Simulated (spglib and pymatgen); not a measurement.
Simulated powder pattern, Fe Kα, λ = 1.93735 Å (kinematic, ideal powder, no thermal factors, no anomalous dispersion; the 14 strongest lines at most, above 1 %, up to 2θ = 90°):

```json
[
 {"2θ (°)": "36.53", "I/Imax (%)": "48"},
 {"2θ (°)": "36.59", "I/Imax (%)": "100"},
 {"2θ (°)": "36.69", "I/Imax (%)": "49"},
 {"2θ (°)": "36.77", "I/Imax (%)": "99"},
 {"2θ (°)": "52.74", "I/Imax (%)": "54"},
 {"2θ (°)": "52.95", "I/Imax (%)": "26"},
 {"2θ (°)": "65.67", "I/Imax (%)": "20"},
 {"2θ (°)": "65.80", "I/Imax (%)": "11"},
 {"2θ (°)": "66.01", "I/Imax (%)": "18"},
 {"2θ (°)": "66.03", "I/Imax (%)": "21"},
 {"2θ (°)": "66.13", "I/Imax (%)": "19"},
 {"2θ (°)": "66.15", "I/Imax (%)": "20"},
 {"2θ (°)": "77.77", "I/Imax (%)": "16"},
 {"2θ (°)": "78.22", "I/Imax (%)": "16"}
]
```

Pick the candidate that matches the pattern.
(A) Ba2EuNbO6, Fm-3m (No. 225), a = b = c = 8.6374 Å, α = β = γ = 90.00°
(B) Ba2PrNbO6, P2₁/c (No. 14), a = 6.1816 Å, b = 6.1546 Å, c = 10.6314 Å, α = γ = 90.00°, β = 125.16°
(C) Ba2YbNbO6, Fm-3m (No. 225), a = b = c = 8.5764 Å, α = β = γ = 90.00°
(D) K4BaNb5O15, C2/m (No. 12), a = 17.3020 Å, b = 5.7654 Å, c = 7.0669 Å, α = γ = 90.00°, β = 105.79°

B, Ba2PrNbO6, P2₁/c (No. 14), a = 6.1816 Å, b = 6.1546 Å, c = 10.6314 Å, α = γ = 90.00°, β = 125.16°

Other candidates: Ba2EuNbO6, DFT-relaxed, Materials Project mp-22279; Ba2YbNbO6, DFT-relaxed, Materials Project mp-19751; K4BaNb5O15, DFT-relaxed, Materials Project mp-1224039.

The structure is the DFT-relaxed one (GGA, GGA+U or r2SCAN) of Materials Project entry mp-10344. (spglib and pymatgen; tolerance 0.01 Å.)
